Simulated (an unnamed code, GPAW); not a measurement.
# cyclohexane-1,4-dithiol between two Au chains: relaxation, then transmission at several levels, part 2 of 3

How well does cyclohexane-1,4-dithiol between two Au chains conduct once its atoms have relaxed, and how much do cheaper levels lose?

GPAW 26.7.0 and the unnamed code; unnamed-code plane waves; relaxation of the junction with the lead ends held (the session's first sound run).

So far. Step 2 (Relaxing the atoms): The relaxation lowered the energy of the cell by 1.87 eV.

**3. Plane waves, PBE**

Plane waves give the reference curve, free of the bias of atom-centred orbitals.

This step: unnamed-code plane waves; Landauer transmission by layers, zero bias (unnamed code).

Input file input.yaml:

```yaml
crystal:
  lattice:
    - [12.7108962679, 0.0, 0.0]
    - [0.0, 13.4379377269, 0.0]
    - [0.0, 0.0, 36.6921795573]
  atoms:
    - { symbol: Au, position: [0.5, 0.5, 0.0354298931] }
    - { symbol: Au, position: [0.5, 0.5, 0.1062896794] }
    - { symbol: Au, position: [0.5, 0.5, 0.1771494656] }
    - { symbol: Au, position: [0.5, 0.5, 0.2480092518] }
    - { symbol: Au, position: [0.5460849136, 0.3997959076, 0.305490054] }
    - { symbol: Au, position: [0.5655772248, 0.4816020373, 0.3683475766] }
    - { symbol: S, position: [0.634511369, 0.5064804009, 0.4238478674] }
    - { symbol: H, position: [0.4265798842, 0.5706526017, 0.454974326] }
    - { symbol: H, position: [0.5315391247, 0.6072631287, 0.4835480736] }
    - { symbol: C, position: [0.5500092087, 0.4598080936, 0.4610380345] }
    - { symbol: H, position: [0.5002621881, 0.4003316239, 0.449810719] }
    - { symbol: C, position: [0.4809063224, 0.5439120276, 0.4761069423] }
    - { symbol: H, position: [0.6788769333, 0.4757897254, 0.4989613781] }
    - { symbol: H, position: [0.668062944, 0.3552047995, 0.4802462178] }
    - { symbol: C, position: [0.6219433931, 0.4178933486, 0.4909376075] }
    - { symbol: C, position: [0.4178893676, 0.509834054, 0.5097866029] }
    - { symbol: H, position: [0.3714129028, 0.5724301331, 0.5203675948] }
    - { symbol: H, position: [0.3615145056, 0.4514782019, 0.5017508041] }
    - { symbol: C, position: [0.5589582308, 0.3841062721, 0.5246004382] }
    - { symbol: H, position: [0.5402050025, 0.5285153059, 0.5505532837] }
    - { symbol: C, position: [0.4905093954, 0.4685644398, 0.5397071653] }
    - { symbol: H, position: [0.5076965796, 0.3211044078, 0.5172696504] }
    - { symbol: H, position: [0.6130982009, 0.35701412, 0.5457294966] }
    - { symbol: S, position: [0.4039911667, 0.4240403548, 0.5766146136] }
    - { symbol: Au, position: [0.471306331, 0.4481202756, 0.6323886171] }
    - { symbol: Au, position: [0.5574376427, 0.4080583344, 0.693887978] }
    - { symbol: Au, position: [0.5, 0.5, 0.7519907482] }
    - { symbol: Au, position: [0.5, 0.5, 0.8228505344] }
    - { symbol: Au, position: [0.5, 0.5, 0.8937103206] }
    - { symbol: Au, position: [0.5, 0.5, 0.9645701069] }
kpoints:
  mp_grid: { grid: [1, 1, 2] }
hamiltonian:
  xc: pbe
scf:
  occupations: { method: fermi_dirac, width: 0.1 }
output:
  transmission:
    leads: [[0, 1]]
    e_range: [-2, 2]
    de: 0.025
    kmesh: [1, 1]
    reduced_basis: true
  write_potential: true
  write_density: true
  volumetric_format: npy
  elf: true
```

Run with:

```bash
$ dft run input.yaml --threads 4 --pin off --max-ram 8192MiB --backend cpu --events-out ev --progress --plain --runs-dir out
```

Numbers of over 12 decimals in the logs are rounded to 6 here.

The program printed:

```text
Engine: dft, aarch64-unknown-linux-gnu
Pseudopotentials: kind: paw
Pseudopotential: Au, paw, valence charge 19, recommended cutoff 420 eV (normal), Au.paw
Pseudopotential: S, paw, valence charge 6, recommended cutoff 420 eV (normal), S.paw
Pseudopotential: H, paw, valence charge 1, recommended cutoff 420 eV (normal), H.paw
Pseudopotential: C, paw, valence charge 4, recommended cutoff 420 eV (normal), C.paw
Functional definition: PBE
  parameter kappa = 0.804
  parameter beta = 0.066725
  exchange = pbe_x(kappa = kappa, mu = beta*pi^2/3)
  correlation = pbe_c(beta = beta)
Error: memory limit exceeded: the `transmission` phase of `transmission` needs 9.65 GiB against the run's memory maximum of 8.00 GiB; largest carriers: transmission 8.03 GiB, source scf tables 0.64 GiB, source scf state 0.63 GiB, unmodelled-tail allowance 0.36 GiB; the layers of output.transmission grow with the square of the cell's cross-section: a lower cutoff or a narrower output.transmission.e_range takes less, and so, most of all in a narrow cell, does a wider de; where no e_range is typed, a fill by count is planned with a gap of 40 thermal energies
with nothing else changed it takes a maximum of at least 9.66 GiB, with nothing to spare, and 10.62 GiB leaves up to a tenth: --max-ram 10.62GiB where that set the maximum, else more of the term that did, and with no share typed, where 10.62 GiB is over 0.88 of the host's memory or its container's limit, a share of 0.88 or more that holds the maximum too (--max-ram-frac F), where one does; The budget is ten elevenths [...]
`transmission` follows the SCF: where the deck gives it k-points, a mesh or a band count of its own, those are what to reduce (not on a resume, whose deck is fixed)
```

It took 2.4 s on 4 threads of Arm Neoverse N1, shared host; peak memory 0.45 GiB.

The run ended with an error.

The program's message: “Error: memory limit exceeded: the `transmission` phase of `transmission` needs 9.65 GiB against the run's memory maximum of 8.00 GiB; largest carriers: transmission 8.03 GiB, source scf tables 0.64 Gi …”

**4. GPAW, dzp**

Localised orbitals split the wire into layers that couple to their neighbours alone, which is what the Green's function method needs; double zeta with polarisation is the usual level for numbers.

This step: GPAW LCAO, PAW setups; Landauer transmission from Green's functions with principal layers (ASE), zero bias (GPAW 26.7.0).

Input file run.py:

```python
import json
import numpy as np
from ase import Atoms
from ase.transport.calculators import TransportCalculator
from gpaw import GPAW, FermiDirac
from gpaw.lcao.tools import get_lcao_hamiltonian
from scipy.linalg import eigh

# The junction with lead layers at both ends, along the third cell vector
device = Atoms(
    ['Au', 'Au', 'Au', 'Au', 'Au', 'Au', 'S', 'H', 'H', 'C', 'H', 'C', 'H', 'H', 'C', 'C', 'H', 'H', 'C', 'H', 'C', 'H', 'H', 'S', 'Au', 'Au', 'Au', 'Au', 'Au', 'Au'],
    positions=[
        [6.35545, 6.71897, 1.30000],
        [6.35545, 6.71897, 3.90000],
        [6.35545, 6.71897, 6.50000],
        [6.35545, 6.71897, 9.10000],
        [6.94123, 5.37243, 11.20910],
        [7.18899, 6.47174, 13.51548],
        [8.06521, 6.80605, 15.55190],
        [5.42221, 7.66839, 16.69400],
        [6.75634, 8.16036, 17.74243],
        [6.99111, 6.17887, 16.91649],
        [6.35878, 5.37963, 16.50454],
        [6.11275, 7.30906, 17.46940],
        [8.62913, 6.39363, 18.30798],
        [8.49168, 4.77322, 17.62128],
        [7.90546, 5.61562, 18.01357],
        [5.31175, 6.85112, 18.70518],
        [4.72099, 7.69228, 19.09342],
        [4.59517, 6.06694, 18.41033],
        [7.10486, 5.16160, 19.24873],
        [6.86649, 7.10216, 20.20100],
        [6.23481, 6.29654, 19.80303],
        [6.45328, 4.31498, 18.97975],
        [7.79303, 4.79753, 20.02400],
        [5.13509, 5.69823, 21.15725],
        [5.99073, 6.02181, 23.20372],
        [7.08553, 5.48346, 25.46026],
        [6.35545, 6.71897, 27.59218],
        [6.35545, 6.71897, 30.19218],
        [6.35545, 6.71897, 32.79218],
        [6.35545, 6.71897, 35.39218]],
    cell=[[12.7109, 0.0, 0.0], [0.0, 13.43794, 0.0], [0.0, 0.0, 36.69218]],
    pbc=True)

# One principal layer of the lead: the first 3 atoms of the device
lead = Atoms(
    ['Au', 'Au', 'Au'],
    positions=[
        [6.35545, 6.71897, 1.30000],
        [6.35545, 6.71897, 3.90000],
        [6.35545, 6.71897, 6.50000]],
    cell=[[12.7109, 0.0, 0.0], [0.0, 13.43794, 0.0], [0.0, 0.0, 7.8]],
    pbc=True)

settings = dict(mode='lcao', basis='dzp', xc='PBE', h=0.2,
                occupations=FermiDirac(0.1), maxiter=250,
                mixer=dict(beta=0.1, nmaxold=8, weight=100.0),
                convergence=dict(density=0.0001))
energies = np.arange(-2, 2 + 1e-9, 0.025)
eta = 0.0001
n1, n2 = 1, 1
# k and -k transmit alike, so half of the mesh across the current serves
mesh = [(i, j) for i in range(n1) for j in range(n2) if (i, j) <= (-i % n1, -j % n2)]
weights = np.array([1 if (i, j) == (-i % n1, -j % n2) else 2 for i, j in mesh]) / (n1 * n2)

# [... helper functions left out ...]
fermi_lead = ground_state(lead, (1, 1, 15), 'lead.txt')
fermi_device = ground_state(device, (1, 1, 2), 'device.txt')
# [... loop over the mesh left out, but for ...]
        # Shift the lead onto the potential of the device's first layer
        shift = ((H[:, 0, 0] - H0[:, 0, 0]) / S0[0, 0]).real.mean()
# [...]
kT = 8.617333e-5 * 300
bias = [0.1, 0.2, 0.5, 1.0, 1.5, 2.0]
# [... integrals and printing left out ...]
```

Run with:

```bash
$ OMP_NUM_THREADS=1 OPENBLAS_NUM_THREADS=1 python run.py
```

The program printed:

```text
basis functions: device 334, principal layer 45
Fermi level: lead -5.2383 eV, device -4.7412 eV; lead shifted by -0.0142 eV
largest coupling past the next layer 2.46e-07 eV, largest misfit of the first layer 0.096 eV
  E-E_F (eV)   T (one spin)  [channel counts left out]
    -2.000    8.1225e-01
    -1.975    5.1099e-01
    -1.950    4.7433e-03
    -1.925    1.6114e-02
    -1.900    6.2009e-03
    -1.875    3.8425e-03
    -1.850    2.8287e-03
    -1.825    1.9615e-03
    -1.800    1.3558e-03
    -1.775    9.9317e-04
    -1.750    8.1310e-04
    -1.725    7.8440e-04
    -1.700    9.3478e-04
    -1.675    1.4339e-03
    -1.650    3.0380e-03
    -1.625    1.0602e-02
[...]
1.825    1.1462e-04
     1.850    1.1876e-04
     1.875    1.2327e-04
     1.900    1.2819e-04
     1.925    1.3354e-04
     1.950    1.3937e-04
     1.975    1.4572e-04
     2.000    1.5265e-04
conductance at 300 K: 0.16986 G0 a cell; thermopower 123 uV/K
current from the zero-bias T(E) at 0.1 V: 1.4385 uA
current from the zero-bias T(E) at 0.2 V: 3.5058 uA
current from the zero-bias T(E) at 0.5 V: 13.063 uA
current from the zero-bias T(E) at 1.0 V: 18.092 uA
current from the zero-bias T(E) at 1.5 V: 18.182 uA
current from the zero-bias T(E) at 2.0 V: 18.233 uA
```

Numbers from this step:

* conductance: 0.1699 G₀
* largest coupling past the next principal layer: 2.46e-7 eV
* largest misfit of the first principal layer: 0.09623 eV
* shift that aligns the lead: -0.01416 eV
* basis functions of the junction: 334
* basis functions of a principal layer: 45
* transmission at the Fermi level (one spin): 0.1227

One spin. Table of transmission, zone mean by energy, zero at the Fermi level:

| energy (eV) | transmission, zone mean |
| --- | --- |
| -2.000 | 0.812 |
| -1.900 | 0.00620 |
| -1.800 | 0.00136 |
| -1.700 | 9.3e-4 |
| -1.600 | 0.0647 |
| -1.500 | 0.517 |
| -1.450 | 0.734 |
| -1.400 | 0.0141 |
| -1.300 | 0.0105 |
| -1.200 | 0.388 |
| -1.100 | 0.0339 |
| -1.000 | 0.00536 |
| -0.900 | 0.00209 |
| -0.800 | 6.7e-4 |
| -0.700 | 9.6e-4 |
| -0.600 | 0.00301 |
| -0.500 | 0.0114 |
| -0.400 | 0.0616 |
| -0.300 | 0.507 |
| -0.250 | 0.954 |
| -0.200 | 0.909 |
| -0.100 | 0.647 |
| 0.000 | 0.123 |
| 0.100 | 0.0211 |
| 0.200 | 0.00550 |
| 0.300 | 0.00196 |
| 0.400 | 8.8e-4 |
| 0.500 | 4.7e-4 |
| 0.600 | 2.9e-4 |
| 0.700 | 2.0e-4 |
| 0.800 | 1.5e-4 |
| 0.900 | 1.2e-4 |
| 1.000 | 1.0e-4 |
| 1.100 | 9.1e-5 |
| 1.200 | 8.5e-5 |
| 1.300 | 8.2e-5 |
| 1.400 | 8.2e-5 |
| 1.500 | 8.5e-5 |
| 1.600 | 9.0e-5 |
| 1.700 | 9.9e-5 |
| 1.800 | 1.1e-4 |
| 1.900 | 1.3e-4 |
| 2.000 | 1.5e-4 |

Not self-consistent under bias; the bias window is split evenly. The current through one cell, from the zero-bias transmission by bias:

| bias (V) | current through one cell, from the zero-bias transmission (μA) |
| --- | --- |
| 0.100 | 1.44 |
| 0.200 | 3.51 |
| 0.500 | 13.1 |
| 1.000 | 18.1 |
| 1.500 | 18.2 |
| 2.000 | 18.2 |

Transmission of the three most open eigenchannels against energy, zero at the Fermi level:

| energy (eV) | channel 1 | channel 2 | channel 3 |
| --- | --- | --- | --- |
| -2.000 | 0.812 | 1.2e-4 | 8.3e-7 |
| -1.900 | 0.00513 | 0.00107 | 6.0e-10 |
| -1.800 | 9.5e-4 | 4.1e-4 | 6.6e-8 |
| -1.700 | 7.4e-4 | 2.0e-4 | 1.2e-6 |
| -1.600 | 0.0635 | 0.00123 | 4.8e-10 |
| -1.500 | 0.516 | 3.9e-4 | 5.6e-6 |
| -1.400 | 0.0135 | 5.9e-4 | 4.9e-6 |
| -1.300 | 0.00895 | 0.00147 | 9.1e-5 |
| -1.200 | 0.341 | 0.0463 | 6.5e-5 |
| -1.100 | 0.0208 | 0.0130 | 8.8e-5 |
| -1.000 | 0.00427 | 0.00106 | 2.5e-5 |
| -0.900 | 0.00177 | 3.1e-4 | 1.4e-5 |
| -0.800 | 6.2e-4 | 5.2e-5 | 2.0e-6 |
| -0.700 | 9.5e-4 | 1.4e-5 | 4.0e-7 |
| -0.600 | 0.00301 | 4.4e-6 | 7.8e-8 |
| -0.500 | 0.0114 | 1.7e-6 | 1.9e-8 |
| -0.400 | 0.0616 | 7.1e-7 | 5.7e-9 |
| -0.300 | 0.507 | 3.3e-7 | 3.4e-9 |
| -0.200 | 0.909 | 1.0e-7 | 2.4e-9 |
| -0.100 | 0.647 | 0 | 0 |
| 0.000 | 0.123 | 0 | 0 |
| 0.100 | 0.0211 | 0 | 0 |
| 0.200 | 0.00550 | 0 | 0 |
| 0.300 | 0.00196 | 0 | 0 |
| 0.400 | 8.8e-4 | 0 | 0 |
| 0.500 | 4.7e-4 | 0 | 0 |
| 0.600 | 2.9e-4 | 0 | 0 |
| 0.700 | 2.0e-4 | 0 | 0 |
| 0.800 | 1.5e-4 | 0 | 0 |
| 0.900 | 1.2e-4 | 0 | 0 |
| 1.000 | 1.0e-4 | 0 | 0 |
| 1.100 | 9.1e-5 | 0 | 0 |
| 1.200 | 8.5e-5 | 0 | 0 |
| 1.300 | 8.2e-5 | 0 | 0 |
| 1.400 | 8.2e-5 | 0 | 0 |
| 1.500 | 8.5e-5 | 0 | 0 |
| 1.600 | 9.0e-5 | 0 | 0 |
| 1.700 | 9.9e-5 | 0 | 0 |
| 1.800 | 1.1e-4 | 0 | 0 |
| 1.900 | 1.3e-4 | 0 | 0 |
| 2.000 | 1.5e-4 | 0 | 0 |

Couplings past the next layer reach 2.5e-7 eV, small enough to drop; the matrix elements of the cell's first layer differ from the bulk lead's by up to 0.096 eV. That layer keeps its own values in the calculation, and only beyond it is the lead taken as perfect. The Fermi levels of lead and junction count from different zeros of potential, one for each periodic cell; with both set to zero, the small remaining shift is what aligns them. Without spin-orbit coupling, which is large for these atoms, channel counts and T are those of the scalar-relativistic bands. By hand: G = 0.1699 × 77.48 μS = 13.2 μS, a resistance of 76.0 kΩ; at 0.1 V a linear junction would pass 1.32 μA, and the integral over the bias window gives 1.44 μA.

**5. Single-zeta polarised basis**

The second zeta is dropped, the polarisation orbitals stay.

Changes to run.py since step 4:

```diff
@@ -55,3 +55,3 @@
 
-settings = dict(mode='lcao', basis='dzp', xc='PBE', h=0.2,
+settings = dict(mode='lcao', basis='szp(dzp)', xc='PBE', h=0.2,
                 occupations=FermiDirac(0.1), maxiter=250,
```

The program printed:

```text
basis functions: device 220, principal layer 27
Fermi level: lead -5.0771 eV, device -4.6920 eV; lead shifted by -0.0192 eV
largest coupling past the next layer 2.47e-07 eV, largest misfit of the first layer 0.130 eV
  E-E_F (eV)   T (one spin)  [channel counts left out]
    -2.000    2.5336e-02
    -1.975    3.8025e-03
    -1.950    1.2874e-03
    -1.925    2.2707e-03
    -1.900    2.5804e-03
    -1.875    2.2957e-03
    -1.850    1.8063e-03
    -1.825    1.3401e-03
    -1.800    9.8380e-04
    -1.775    7.5102e-04
    -1.750    6.2954e-04
    -1.725    6.1022e-04
    -1.700    7.0793e-04
    -1.675    9.9819e-04
    -1.650    1.7478e-03
    -1.625    4.0616e-03
[...]
1.825    8.3168e-05
     1.850    8.6258e-05
     1.875    8.9596e-05
     1.900    9.3200e-05
     1.925    9.7091e-05
     1.950    1.0129e-04
     1.975    1.0583e-04
     2.000    1.1074e-04
conductance at 300 K: 0.12793 G0 a cell; thermopower 120.9 uV/K
current from the zero-bias T(E) at 0.1 V: 1.0784 uA
current from the zero-bias T(E) at 0.2 V: 2.6454 uA
current from the zero-bias T(E) at 0.5 V: 11.545 uA
current from the zero-bias T(E) at 1.0 V: 17.49 uA
current from the zero-bias T(E) at 1.5 V: 17.613 uA
current from the zero-bias T(E) at 2.0 V: 17.65 uA
```

This step gave:

- conductance: 0.1279 G₀
- largest coupling past the next principal layer: 2.47e-7 eV
- largest misfit of the first principal layer: 0.1296 eV
- shift that aligns the lead: -0.01919 eV
- basis functions of the junction: 220
- basis functions of a principal layer: 27
- transmission at the Fermi level (one spin): 0.09501

One spin. Table of transmission, zone mean by energy, zero at the Fermi level:

| energy (eV) | transmission, zone mean |
| --- | --- |
| -2.000 | 0.0253 |
| -1.900 | 0.00258 |
| -1.800 | 9.8e-4 |
| -1.700 | 7.1e-4 |
| -1.600 | 0.0141 |
| -1.500 | 0.0427 |
| -1.475 | 0.921 |
| -1.400 | 0.00169 |
| -1.300 | 9.3e-4 |
| -1.200 | 0.0452 |
| -1.100 | 0.0160 |
| -1.000 | 0.00302 |
| -0.900 | 0.00131 |
| -0.800 | 0.00145 |
| -0.700 | 0.00147 |
| -0.600 | 0.00423 |
| -0.500 | 0.0156 |
| -0.400 | 0.0896 |
| -0.300 | 0.655 |
| -0.200 | 0.910 |
| -0.175 | 0.948 |
| -0.100 | 0.391 |
| 0.000 | 0.0950 |
| 0.100 | 0.0169 |
| 0.200 | 0.00432 |
| 0.300 | 0.00149 |
| 0.400 | 6.4e-4 |
| 0.500 | 3.3e-4 |
| 0.600 | 2.0e-4 |
| 0.700 | 1.3e-4 |
| 0.800 | 9.7e-5 |
| 0.900 | 7.8e-5 |
| 1.000 | 6.7e-5 |
| 1.100 | 6.0e-5 |
| 1.200 | 5.7e-5 |
| 1.300 | 5.6e-5 |
| 1.400 | 5.7e-5 |
| 1.500 | 5.9e-5 |
| 1.600 | 6.4e-5 |
| 1.700 | 7.1e-5 |
| 1.800 | 8.0e-5 |
| 1.900 | 9.3e-5 |
| 2.000 | 1.1e-4 |

Not self-consistent under bias; the bias window is split evenly. The current through one cell, from the zero-bias transmission by bias:

| bias (V) | current through one cell, from the zero-bias transmission (μA) |
| --- | --- |
| 0.100 | 1.08 |
| 0.200 | 2.65 |
| 0.500 | 11.5 |
| 1.000 | 17.5 |
| 1.500 | 17.6 |
| 2.000 | 17.7 |

Transmission of the three most open eigenchannels against energy, zero at the Fermi level:

| energy (eV) | channel 1 | channel 2 | channel 3 |
| --- | --- | --- | --- |
| -2.000 | 0.0253 | 5.3e-5 | 2.0e-5 |
| -1.800 | 8.3e-4 | 1.6e-4 | 1.7e-7 |
| -1.600 | 0.0139 | 2.4e-4 | 7.2e-7 |
| -1.400 | 0.00150 | 1.9e-4 | 5.7e-8 |
| -1.200 | 0.0443 | 8.9e-4 | 1.2e-5 |
| -1.000 | 0.00274 | 2.7e-4 | 9.0e-6 |
| -0.800 | 0.00143 | 1.7e-5 | 5.9e-6 |
| -0.600 | 0.00423 | 2.9e-6 | 2.5e-7 |
| -0.400 | 0.0896 | 8.2e-7 | 5.0e-8 |
| -0.200 | 0.910 | 2.2e-7 | 1.3e-8 |
| 0.000 | 0.0950 | 0 | 0 |
| 0.200 | 0.00432 | 0 | 0 |
| 0.400 | 6.4e-4 | 0 | 0 |
| 0.600 | 2.0e-4 | 0 | 0 |
| 0.800 | 9.7e-5 | 0 | 0 |
| 1.000 | 6.7e-5 | 0 | 0 |
| 1.200 | 5.7e-5 | 0 | 0 |
| 1.400 | 5.7e-5 | 0 | 0 |
| 1.600 | 6.4e-5 | 0 | 0 |
| 1.800 | 8.0e-5 | 0 | 0 |
| 2.000 | 1.1e-4 | 0 | 0 |

The conductance, 0.128 G₀, lies 25 % below that of the dzp run.

**6. Minimal basis**

One function for each valence shell of the setup, as for a first survey of a large system.

Changes to run.py since step 5:

```diff
@@ -55,3 +55,3 @@
 
-settings = dict(mode='lcao', basis='szp(dzp)', xc='PBE', h=0.2,
+settings = dict(mode='lcao', basis='sz(dzp)', xc='PBE', h=0.2,
                 occupations=FermiDirac(0.1), maxiter=250,
```

The program printed:

```text
basis functions: device 114, principal layer 18
Fermi level: lead -5.0194 eV, device -4.6892 eV; lead shifted by -0.0158 eV
largest coupling past the next layer 2.47e-07 eV, largest misfit of the first layer 0.127 eV
  E-E_F (eV)   T (one spin)  channels
    -2.000    1.6976e-02    3.0000
    -1.975    6.0428e-03    3.0000
    -1.950    1.1584e-03    3.0000
[...]
1.975    1.4594e-04    1.0000
     2.000    1.5251e-04    1.0000
conductance at 300 K: 0.084579 G0 a cell; thermopower 137.7 uV/K
current from the zero-bias T(E) at 0.1 V: 0.73262 uA
current from the zero-bias T(E) at 0.2 V: 1.9325 uA
current from the zero-bias T(E) at 0.5 V: 10.303 uA
current from the zero-bias T(E) at 1.0 V: 15.409 uA
current from the zero-bias T(E) at 1.5 V: 15.503 uA
current from the zero-bias T(E) at 2.0 V: 15.537 uA
```

Numbers from this step:

- conductance: 0.08458 G₀
- largest misfit of the first principal layer: 0.1268 eV
- shift that aligns the lead: -0.01581 eV
- basis functions of the junction: 114
- basis functions of a principal layer: 18
- transmission at the Fermi level (one spin): 0.05789
- open channels of the lead at the Fermi level (one spin): 1

One spin. Transmission, zone mean against energy, zero at the Fermi level:

energy (eV), log10 transmission, zone mean and a bar from the least value:
```
   -2.000       -1.8 #################
   -1.900       -3.0 ########
   -1.800       -3.0 #########
   -1.700       -2.9 #########
   -1.600       -1.4 ####################
   -1.500       -2.4 #############
   -1.450       -0.1 ##############################
   -1.400       -2.2 ##############
   -1.300       -3.0 #########
   -1.200       -1.6 ###################
   -1.100       -1.8 #################
   -1.000       -2.5 ############
   -0.900       -3.0 #########
   -0.800       -2.9 #########
   -0.700       -2.9 #########
   -0.600       -2.5 ############
   -0.500       -1.9 ################
   -0.400       -1.2 ######################
   -0.300       -0.3 ############################
   -0.200        0.0 ##############################
   -0.175        0.0 ##############################
   -0.100       -0.5 ##########################
    0.000       -1.2 #####################
    0.100       -2.0 ################
    0.200       -2.6 ############
    0.300       -3.0 ########
    0.400       -3.3 ######
    0.500       -3.6 ####
    0.600       -3.8 ###
    0.700       -3.9 ##
    0.800       -4.0 #
    0.900       -4.1 #
    1.000       -4.1 
    1.100       -4.2 
    1.200       -4.2 
    1.300       -4.2 
    1.400       -4.1 
    1.500       -4.1 
    1.600       -4.1 #
    1.700       -4.0 #
    1.800       -4.0 #
    1.900       -3.9 ##
    2.000       -3.8 ##
```

The conductance, 0.0846 G₀, lies 50 % below that of the dzp run.

(Part 2 of 3 ends here.)

[Logs are printed without paths, hosts, clocks, repeated set-up lines and the standing remarks that a program may print on its own settings, such as how far it seeks lower states.]

[Hosts, paths, dates, database ids (printed as entryN), source tags and the programs' standing remarks are cut or masked in the printed files.]
